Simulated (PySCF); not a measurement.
Gas-phase reaction: InI3 + 2 Cl → InI + 2 ICl

Computed with PySCF and rigid-rotor harmonic-oscillator thermochemistry at 1 bar. † marks an energy on the PBE0/def2-TZVP geometry and frequencies; other levels use their own. Open shells (unrestricted): Cl (multiplicity 2); the rest are closed-shell singlets. Spin-orbit splitting is ignored; it lowers the true energy and changes the entropy of Cl. B3LYP is the form with VWN-RPA correlation. I, In: scalar-relativistic def2 core potential, no spin-orbit coupling.

ωB97M-V/def2-TZVP† gives ΔH°(298 K) = -74 kJ.

Q: What do B3LYP/def2-TZVP†, PBE0/def2-SVP†, PBE0/def2-TZVP give?

A: B3LYP/def2-TZVP†: -96 kJ; PBE0/def2-SVP†: -41 kJ; PBE0/def2-TZVP: -75 kJ. For scale, ΔH°(298 K) is -74 kJ at this level, -58 kJ at ωB97X-V/def2-TZVP†, and runs from -170 to 106 kJ over the 18 levels computed.
